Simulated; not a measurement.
## MgO: one structure

Space group F-43m (No. 216); a = 4.518 Å, b = 4.518 Å, c = 4.518 Å, α = 90.00°, β = 90.00°, γ = 90.00°

| atom | site | symmetry | x | y | z |
|---|---|---|---|---|---|
| O | 4d | -43m | 0.7500 | 0.7500 | 0.7500 |
| Mg | 4a | -43m | 0.0000 | 0.0000 | 0.0000 |

Problem. With the formal charges Mg +2, O -2, give the electrostatic site potentials and the Ewald energy per formula unit.

Solution. Ewald energy -48.22 eV per MgO (-4653 kJ/mol). Potentials: O (4d) 24.11 V, Mg (4a) -24.11 V (zero of potential: the cell average). This is the point-charge term alone, without repulsion, polarisation or covalency.

Relaxed structure: LDA, not spin-polarised, no dispersion term. These elements were put into this structure type; it need not be a real phase. Analysis: spglib and pymatgen, 0.01 Å.
